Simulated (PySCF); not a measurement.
Gas-phase reaction: 2 H₂BNH₂ + 2 B = 4 BH₂ + N₂

Energies from PySCF, thermal terms from the rigid-rotor harmonic-oscillator model, ideal gas at 1 bar. S°(298 K) at PBE0/def2-TZVP differs from the NASA 1993 table for BH₂ (+14 J/mol/K); whether the harmonic model or the table's entry is off was not settled. † marks an energy on the PBE0/def2-TZVP geometry and frequencies. CCSD(T) freezes the core. Open shells (unrestricted): B (multiplicity 2, electronic degeneracy 6), BH₂ (multiplicity 2); the rest are closed-shell singlets. Spin-orbit splitting is ignored; it lowers the true energy and changes the entropy of B. B3LYP is the form with VWN-RPA correlation. H₂BNH₂: computed as isolated molecules; such fragments, hydroxides, amides, oligomers or adducts are transient or little studied in the gas. CCSD(T) isn't extrapolated to the basis-set limit; its ΔH°(298 K) is 297.1 kJ in def2-SVP and 316.5 kJ in def2-TZVPP. The harmonic model lacks anharmonicity and excited electronic states, which grow with temperature; levels with a mode under 35 cm⁻¹ are left out.

ΔH° and ΔS° at 298 K: B3LYP/def2-TZVP† 279 kJ, 204 J/K; BLYP/def2-TZVP† 263 kJ, 204 J/K; CCSD(T)/def2-SVP† 297 kJ, 204 J/K; M06-2X/def2-TZVP† 284 kJ, 204 J/K.

With the heat capacities included, give log10 K (1 bar) at 600, 800, 1000, 1400, 2500 K from B3LYP/def2-TZVP†, BLYP/def2-TZVP†, CCSD(T)/def2-SVP†, M06-2X/def2-TZVP†.


```csv
T (K),B3LYP/def2-TZVP†,BLYP/def2-TZVP†,CCSD(T)/def2-SVP†,M06-2X/def2-TZVP†
600,-13.4,-12.0,-15.0,-13.8
800,-7.2,-6.2,-8.4,-7.6
1000,-3.6,-2.8,-4.5,-3.9
1400,0.5,1.1,-0.2,0.3
2500,4.8,5.1,4.4,4.6
```
